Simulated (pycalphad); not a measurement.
All values are pycalphad results on the COST 507 light-alloy database (1999) (1 atm), not direct measurements. No gas phase is included, though pure Mg would boil below 1600 K. These are 1990s assessments: newer ones move some temperatures and phases. Diffusion is slow at the low end, where real alloys seldom reach equilibrium.

**Cu-65.1Mg (at.%): equilibrium cooling sequence**

```json
[
 {"T (K)": "840.1", "phases above": "LIQUID", "phases below": "CUMG2 + LIQUID"},
 {"T (K)": "825.4", "phases above": "CUMG2 + LIQUID", "phases below": "CUMG2 + LAVES_C15"}
]
```

Changes were sought between steps of 50 K, so a narrower field can be missed.

Database names, with the compositions (at.%) that they take in these runs: CUMG2: Mg 67 Cu 33; LAVES_C15: Cu 65-67 Mg 33-35.
